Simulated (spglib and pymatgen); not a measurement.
```yaml
crystal:
  lattice:
    - [5.03814, 0.00000, 0.00000]
    - [-2.51907, 4.36316, 0.00000]
    - [0.00000, 0.00000, 8.32849]
  atoms:
    - { symbol: Zr, position: [0.33333, 0.66667, 0.43496] }
    - { symbol: Zr, position: [0.66667, 0.33333, 0.56504] }
    - { symbol: Zr, position: [0.66667, 0.33333, 0.93496] }
    - { symbol: Zr, position: [0.33333, 0.66667, 0.06504] }
    - { symbol: Al, position: [0.00000, 0.00000, 0.50000] }
    - { symbol: Al, position: [0.00000, 0.00000, 0.00000] }
    - { symbol: Fe, position: [0.82917, 0.17083, 0.25000] }
    - { symbol: Fe, position: [0.17083, 0.82917, 0.75000] }
    - { symbol: Fe, position: [0.65834, 0.82917, 0.75000] }
    - { symbol: Fe, position: [0.34166, 0.17083, 0.25000] }
    - { symbol: Fe, position: [0.82917, 0.65834, 0.25000] }
    - { symbol: Fe, position: [0.17083, 0.34166, 0.75000] }
```

**Question.** Give the reciprocal lattice vectors (with 2π) and the volume of the Brillouin zone.

**Answer.** rows in 1/Å:
```
1.2471  0.7200  0.0000
0.0000  1.4401  0.0000
0.0000  0.0000  0.7544
```

Zone volume 1.355 Å⁻³.

**Question.** How many irreducible k-points remain of a Γ-centred 5×5×3 mesh, with time reversal?

**Answer.** 10 of 75.

The structure is the DFT-relaxed one (GGA, GGA+U or r2SCAN) of Materials Project entry mp-1215595. Analysis: spglib and pymatgen, 0.01 Å.
